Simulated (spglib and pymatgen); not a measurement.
# K2NaCrF6 in Fm-3m

Space group Fm-3m (No. 225); a = b = c = 8.4312 Å, α = β = γ = 90.00°

```
atom  site  symmetry       x       y       z
----  ----  --------  ------  ------  ------
K       8c      -43m  0.2500  0.2500  0.2500
Na      4b      m-3m  0.5000  0.5000  0.5000
Cr      4a      m-3m  0.0000  0.0000  0.0000
F      24e      4m.m  0.0000  0.0000  0.2312
```

Q: How many optical modes are there at Γ, of which symmetry, and which show in IR and Raman spectra?

A: Point group m-3m, 10 atoms in the primitive cell, 30 modes. Γ = A1g + Eg + T1g + 2T2g + 5T1u + T2u. Acoustic: T1u. IR active: 4T1u. Raman active: A1g + Eg + 2T2g. Silent: T1g + T2u. (Labels as in phonopy's character tables, standard setting.)

The structure is the DFT-relaxed one (GGA, GGA+U or r2SCAN) of Materials Project entry mp-554252. By spglib and pymatgen, symprec 0.01 Å.
